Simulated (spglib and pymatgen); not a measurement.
# YbAlB₄ in Cmmm

Space group Cmmm (No. 65); a = 7.384 Å, b = 9.447 Å, c = 3.472 Å, α = β = γ = 90.00°

```csv
atom,site,symmetry,x,y,z
Yb,4i,m2m,0.0000,0.3007,0.0000
Al,4g,2mm,0.1832,0.0000,0.0000
B,8q,..m,0.2222,0.1589,0.5000
B,4h,2mm,0.1215,0.5000,0.5000
B,4j,m2m,0.5000,0.4081,0.5000
```

Problem. Do the factor-group analysis of the Γ-point phonons.

Solution. Point group mmm, 12 atoms in the primitive cell, 36 modes. Γ = 6Ag + 6B1g + 3B2g + 3B3g + Au + 5B1u + 6B2u + 6B3u. Acoustic: B1u + B2u + B3u. IR active: 4B1u + 5B2u + 5B3u. Raman active: 6Ag + 6B1g + 3B2g + 3B3g. Silent: Au. (Labels as in phonopy's character tables, standard setting.)

Coordinates from mp-1095659 of the Materials Project (computed, not measured). (spglib and pymatgen; tolerance 0.01 Å.)
